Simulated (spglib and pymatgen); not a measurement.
## Fe$_{2}$CoO$_{4}$: a form to analyse

Space group Fd-3m, origin choice 1 (No. 227); a = 8.4464 Å, b = 8.4464 Å, c = 8.4464 Å, α = 90.00°, β = 90.00°, γ = 90.00°

```json
[
 {"atom": "Fe", "site": "16d", "symmetry": ".-3m", "x": "0.6250", "y": "0.6250", "z": "0.6250"},
 {"atom": "Co", "site": "8a", "symmetry": "-43m", "x": "0.0000", "y": "0.0000", "z": "0.0000"},
 {"atom": "O", "site": "32e", "symmetry": ".3m", "x": "0.3842", "y": "0.3842", "z": "0.3842"}
]
```

Which lines does a powder of this crystal give with Co Kα radiation (λ = 1.79026 Å)?

Simulated powder pattern, Co Kα, λ = 1.79026 Å (kinematic, ideal powder, no thermal factors, no anomalous dispersion; the 30 strongest lines at most, above 1 %, up to 2θ = 90°):

```csv
2θ (°),d (Å),I/Imax (%),hkl
21.15,4.877,8.7,(111)
34.89,2.986,31,(220)
41.16,2.547,100,(311)
43.08,2.438,8.2,(222)
50.16,2.112,19,(400)
62.56,1.724,10,(422)
66.83,1.626,35,(511)+(333)
73.67,1.493,44,(440)
77.65,1.428,1.0,(531)
84.17,1.335,4.2,(620)
88.05,1.288,11,(533)
89.33,1.273,4.9,(622)
```

Coordinates from mp-753222 of the Materials Project (computed, not measured). Worked out with spglib and pymatgen to 0.01 Å.
